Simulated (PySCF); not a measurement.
Gas-phase reaction: H2Te + 2 CH3 = Te(CH3)2 + H2

Energies from PySCF, thermal terms from the rigid-rotor harmonic-oscillator model, ideal gas at 1 bar. † marks an energy on the PBE0/def2-TZVP geometry and frequencies; other levels use their own. MP2 freezes the core. Open shells (unrestricted): CH3 (multiplicity 2); the rest are closed-shell singlets. B3LYP is the form with VWN-RPA correlation. Te: scalar-relativistic def2 core potential, no spin-orbit coupling. MP2 isn't extrapolated to the basis-set limit.

| level | ΔH°(298 K), kJ |
|---|---|
| B3LYP/def2-TZVP† | (withheld) |
| HF/def2-TZVP† | -169 |
| MP2/def2-TZVPP† | -354 |
| PBE0/def2-TZVP | -317 |
| LDA/def2-TZVP† | (withheld) |

### Question
What belongs in the gaps?

### Answer

- B3LYP/def2-TZVP†, ΔH°(298 K), kJ: -300
- LDA/def2-TZVP†, ΔH°(298 K), kJ: -401
